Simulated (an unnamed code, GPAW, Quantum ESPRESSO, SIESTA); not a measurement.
Code comparison for BaLi₂Mg₂Si₂ (P1, 7 atoms in the cell)

Self-consistent single point.

```
CELL_PARAMETERS angstrom
      2.29035     1.32233     8.72127
     -2.29035     1.32233     8.72127
      0.00000    -2.64467     8.72127
ATOMIC_POSITIONS crystal
  Ba 0.99647 0.00384 0.99992
  Li 0.56980 0.56708 0.57335
  Li 0.43846 0.42099 0.42873
  Mg 0.86608 0.86575 0.86273
  Mg 0.12757 0.14009 0.13626
  Si 0.75191 0.76009 0.76242
  Si 0.24971 0.24217 0.23658
```

All programs got the same cell, k-point mesh and kind of occupations (in the unnamed code's words: kpoints.mp_grid.grid = 4 4 4; scf.occupations.method = fermi_dirac; scf.occupations.width = 0.1 eV); potentials, basis and cutoffs are each program's usual ones.

| code | model | pressure (GPa) | largest force (eV/Å) | k-points | cutoff |
|---|---|---|---|---|---|
| GPAW | PBEsol, GPAW PAW datasets PBEsol (made by gpaw-setup) | -1.19 | 0.231 | 36 | 800 eV |
| unnamed code | PBEsol, PAW files made with PBE | -1.34 | 0.225 | 36 | default |
| SIESTA | GGA PBEsol, numerical atomic orbitals DZP, PseudoDojo PBEsol standard norm-conserving potentials (rewritten from UPF to PSML) | 0.57 | 0.351 | 44 | grid 400 Ry |
| Quantum ESPRESSO | PBEsol, GBRV 1.5 ultrasoft (PBESOL) pseudopotentials | -1.31 | 0.227 | 36 | 40 Ry |

Size of the force on each atom (eV/Å): Sizes of forces hide their directions.

```
code                Ba1    Li2    Li3    Mg4    Mg5    Si6    Si7
----------------  -----  -----  -----  -----  -----  -----  -----
GPAW              0.049  0.103  0.208  0.065  0.231  0.124  0.138
unnamed           0.049  0.102  0.206  0.059  0.225  0.131  0.130
SIESTA            0.064  0.158  0.276  0.149  0.351  0.262  0.178
Quantum ESPRESSO  0.049  0.102  0.207  0.062  0.227  0.126  0.134
```

The spread over the programs that give each value: pressure within 1.91 GPa; largest force within 0.126 eV/Å.

The starting cell comes from a database of computed structures (which also holds hypothetical and non-ambient phases and stackings), without a prior relaxation at this level. Its atoms were displaced at random from the sites of space group no. 166. On the unnamed code's run: Without a gap this mesh is coarse (it stands for a supercell whose shortest vector is 18 Å).

Task: Why do the programs differ, and what cannot be compared?

Result: Differences of this kind can come from the potentials, where these differ, and from what each basis and cutoff leave unconverged. The valence holds different numbers of electrons (GPAW 40, the unnamed code 44, SIESTA 44, Quantum ESPRESSO 44). The zero of total energies and Fermi levels follows the potentials and each program's conventions, so they are not compared here. SIESTA uses small atom-centred bases, whose incompleteness enters pressures, forces and empty levels differently from a plane-wave cutoff. The unnamed code's pressure is given at a fixed set of plane waves, as the other plane-wave codes print theirs. The programs reduce the same mesh by symmetry to different extents, which changes the work and not the result. In the pressure, SIESTA (by 1.88) lies more than 1 GPa from the median of the plane-wave programs. In the force vectors, SIESTA (by 0.174) lies more than 0.08 eV/Å from the median of the plane-wave programs.

The shared mesh is coarse (it stands for a supercell whose shortest vector is 18 Å), so the values are not converged in it.

Left out of this page: ABINIT, CP2K and FLEUR (stopped by limits of time or memory).

Keys are those of the unnamed code.
